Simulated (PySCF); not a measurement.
Gas-phase reaction: Sn(OH)2 + 2 O → SnO2 + H2O2

Computed with PySCF and rigid-rotor harmonic-oscillator thermochemistry at 1 bar. † marks an energy on the PBE0/def2-TZVP geometry and frequencies. CCSD(T) freezes the core. Open shells (unrestricted): O (multiplicity 3); the rest are closed-shell singlets. Spin-orbit splitting is ignored; it lowers the true energy and changes the entropy of O. B3LYP is the form with VWN-RPA correlation. Sn: scalar-relativistic def2 core potential, no spin-orbit coupling. Sn(OH)2, SnO2: computed as isolated molecules; such fragments, hydroxides, amides, oligomers or adducts are transient or little studied in the gas. CCSD(T) isn't extrapolated to the basis-set limit. Warning, large T1 diagnostic: SnO2 (CCSD(T)/def2-SVP†).

LDA/def2-TZVP† gives ΔH°(298 K) = -457 kJ.

**Question.** What do B3LYP/def2-TZVP†, M06-2X/def2-TZVP†, CCSD(T)/def2-SVP† give?

**Answer.** B3LYP/def2-TZVP†: -195 kJ; M06-2X/def2-TZVP†: -172 kJ; CCSD(T)/def2-SVP†: -114 kJ. For scale, ΔH°(298 K) is -457 kJ at this level, -182 kJ at ωB97M-V/def2-TZVP†, and runs from -934 to 347 kJ over the 18 levels computed.
